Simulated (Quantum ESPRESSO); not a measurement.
**Effort and miss along a sweep of conv_thr: Ca2Ir3Al9 (P1, 28 atoms in the cell)**

Cell: a = 7.5057 Å, b = 7.5057 Å, c = 9.6175 Å, α = 90.00°, β = 90.00°, γ = 60.69°.

Method of the run: LDA (PZ), GBRV 1.5 ultrasoft (LDA) pseudopotentials (plane waves; Quantum ESPRESSO).

Base settings: ecutwfc = 40 Ry; ecutrho = 320 Ry; occupations = smearing; smearing = marzari-vanderbilt; degauss = 0.0073499 Ry; potentials = {Ca: ca_lda_v1.uspp.F.UPF, Ir: ir_lda_v1.2.uspp.F.UPF, Al: al_lda_v1.uspp.F.UPF}; K_POINTS = automatic 3 3 2 0 0 0; conv_thr = 1e-09 Ry; mixing_beta = 0.5.

Misses are taken against the tightest run, 7.3e-10 Ry, which need not be fully converged itself.

The count of work is k-points × plane waves × bands × iterations; it is no time, and leaves out set-up, grids and terms that scale otherwise. Core times come from one kind of shared machine and are given to one figure; runs under 30 s give none.

The starting cell comes from a database of published, mostly measured structures (it also holds non-ambient and calculated ones), without a prior relaxation at this level. Its atoms were displaced at random from the sites of space group no. 63. Spin polarisation is off. In the base run, with a pressure of about -4 GPa the cell is away from its equilibrium volume at this level.

```tsv
conv_thr	pressure less reference (GPa)	largest difference in the force on any atom (eV/Å)	count of work / reference	core time / reference (rough)
0.0073 Ry	4.17	0.149	0.38	0.3
0.00073 Ry	0.10	0.052	0.48	0.5
7.3e-05 Ry	-0.44	0.011	0.52	0.6
7.3e-06 Ry	-0.12	0.005	0.57	0.6
7.3e-07 Ry	0.03	0.002	0.67	0.6
7.3e-08 Ry	-0.01	0.000	0.81	0.8
1e-09 Ry	0.00	0.000	0.95	0.5
7.3e-10 Ry	0.00	0.000	1.0	1
```

Coarsest setting among those run that, with all tighter ones, holds the pressure within 0.2 GPa of the reference: 7.3e-06 Ry, off by 0.12 GPa; its saving against the reference is no more than about a factor of 2 in the count of work. The coarser 0.00073 Ry also lies inside, but a setting between leaves the range again, so that is luck.

Coarsest setting among those run that, with all tighter ones, holds the pressure within 0.05 GPa of the reference: 7.3e-07 Ry, off by 0.033 GPa; its saving against the reference is no more than about a factor of 2 in the count of work.
